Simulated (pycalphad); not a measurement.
Computed with pycalphad from the COST 507 light-alloy database (1999), at 1 atm. The data set is of 1999 and partly superseded. Diffusion is slow at the low end, where real alloys seldom reach equilibrium.

**Question.** How does the equilibrium phase assembly of Al-36.8Li (at.%) change on cooling from 1100 K to 350 K?

**Answer.** 
| T (K) | phases above | phases below |
|---|---|---|
| 943.4 | liquid | ALLI + liquid |
| 868.8 | ALLI + liquid | ALLI + fcc |
Changes were sought between steps of 25 K, so a narrower field can be missed.

Database names, with the compositions (at.%) that they take in these runs: ALLI: Al 52-54 Li 46-48.
